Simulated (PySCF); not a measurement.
Gas-phase reaction: InI3 + 6 InCl2 = 3 InI + 4 InCl3

Energies from PySCF, thermal terms from the rigid-rotor harmonic-oscillator model, ideal gas at 1 bar. † marks an energy on the PBE0/def2-TZVP geometry and frequencies; other levels use their own. CCSD(T) freezes the core. Open shells (unrestricted): InCl2 (multiplicity 2); the rest are closed-shell singlets. I, In: scalar-relativistic def2 core potential, no spin-orbit coupling. InCl2: computed as isolated molecules; such fragments, hydroxides, amides, oligomers or adducts are transient or little studied in the gas. CCSD(T) isn't extrapolated to the basis-set limit.

| level | ΔH°(298 K), kJ |
|---|---|
| CCSD(T)/def2-SVP† | … |
| CCSD(T)/def2-TZVPP† | -519 |
| PBE0/def2-QZVP† | … |
| PBE0/def2-TZVP | -457 |
| r2SCAN/def2-TZVP† | -423 |
| LDA/def2-TZVP† | … |

Q: What belongs in the gaps?

A: 
- CCSD(T)/def2-SVP†, ΔH°(298 K), kJ: -523
- PBE0/def2-QZVP†, ΔH°(298 K), kJ: -453
- LDA/def2-TZVP†, ΔH°(298 K), kJ: -472
